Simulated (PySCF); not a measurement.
Gas-phase reaction: S6 + 6 N ⇌ 6 SN

Energies from PySCF, thermal terms from the rigid-rotor harmonic-oscillator model, ideal gas at 1 bar. † marks an energy on the PBE0/def2-TZVP geometry and frequencies; other levels use their own. 6-31G* has spherical d functions here. Open shells (unrestricted): N (multiplicity 4), SN (multiplicity 2, electronic degeneracy 4); the rest are closed-shell singlets. Spin-orbit splitting is ignored; it lowers the true energy and changes the entropy of SN. B3LYP is the form with VWN-RPA correlation. The harmonic model lacks anharmonicity and excited electronic states, which grow with temperature; levels with a mode under 35 cm⁻¹ are left out.

| level | ΔE electronic, kJ | ΔH°(298 K), kJ | ΔS°(298 K), J/K | ΔG°(2500 K), kJ |
|---|---|---|---|---|
| B3LYP/6-31G* | -1307 | -1293 | 60 | -1287 |
| B3LYP/def2-TZVP† | -1377 | -1363 | 65 | -1369 |
| BLYP/def2-TZVP† | -1588 | -1574 | 65 | -1581 |
| PBE/def2-TZVP† | -1499 | -1485 | 65 | -1491 |
| r2SCAN/def2-TZVP† | -1194 | -1179 | 65 | -1186 |
| ωB97M-V/def2-TZVP† | -1252 | -1237 | 65 | -1244 |
ΔH° is lowest at BLYP/def2-TZVP† and highest at r2SCAN/def2-TZVP†. No reference value is set beside these.
